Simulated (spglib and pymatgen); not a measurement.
**EuCo8P5 structure problem**

Space group Pmmn, origin choice 1 (No. 59); a = 3.540 Å, b = 10.416 Å, c = 9.169 Å, α = β = γ = 90.00°

```csv
atom,site,symmetry,x,y,z
Eu,2a,mm2,0.0000,0.0000,0.1751
Co,4e,m..,0.0000,0.1696,0.4818
Co,2b,mm2,0.5000,0.0000,0.4581
Co,4e,m..,0.5000,0.2572,0.1107
Co,2a,mm2,0.0000,0.0000,0.8442
Co,4e,m..,0.0000,0.3528,0.3023
P,4e,m..,0.0000,0.3126,0.6624
P,4e,m..,0.0000,0.3814,0.0639
P,2a,mm2,0.0000,0.0000,0.6107
```

Problem. List the strongest reflections for Cu Kα radiation (λ = 1.54184 Å).

Solution. Simulated powder pattern, Cu Kα, λ = 1.54184 Å (kinematic, ideal powder, no thermal factors, no anomalous dispersion; the 30 strongest lines at most, above 1 %, up to 2θ = 90°):

| 2θ (°) | d (Å) | I/Imax (%) | hkl |
|---|---|---|---|
| 26.59 | 3.352 | 12 | (110) |
| 27.47 | 3.247 | 25 | (031) |
| 28.35 | 3.148 | 12 | (111) |
| 29.22 | 3.056 | 24 | (003) |
| 32.09 | 2.789 | 23 | (121) |
| 34.01 | 2.636 | 21 | (023) |
| 34.44 | 2.604 | 13 | (040) |
| 35.85 | 2.505 | 11 | (041) |
| 36.24 | 2.479 | 33 | (130) |
| 36.41 | 2.467 | 64 | (122) |
| 37.59 | 2.393 | 45 | (131) |
| 38.93 | 2.313 | 15 | (103) |
| 39.92 | 2.258 | 77 | (113) |
| 40.29 | 2.239 | 28 | (014) |
| 41.41 | 2.180 | 100 | (132) |
| 44.30 | 2.045 | 14 | (141) |
| 45.78 | 1.982 | 34 | (043) |
| 50.86 | 1.795 | 16 | (150) |
| 51.64 | 1.770 | 57 | (200) |
| 52.73 | 1.736 | 16 | (060) |
| 52.93 | 1.730 | 21 | (025) |
| 52.94 | 1.729 | 17 | (143) |
| 53.24 | 1.721 | 12 | (044) |
| 54.53 | 1.683 | 19 | (134) |
| 57.27 | 1.609 | 12 | (115) |
| 59.48 | 1.554 | 16 | (125)+(231) |
| 59.74 | 1.548 | 16 | (153) |
| 67.45 | 1.388 | 12 | (214)+(163) |
| 71.45 | 1.320 | 17 | (243) |
| 77.10 | 1.237 | 13 | (225) |

The structure is the DFT-relaxed one (GGA, GGA+U or r2SCAN) of Materials Project entry mp-583224. Worked out with spglib and pymatgen to 0.01 Å.
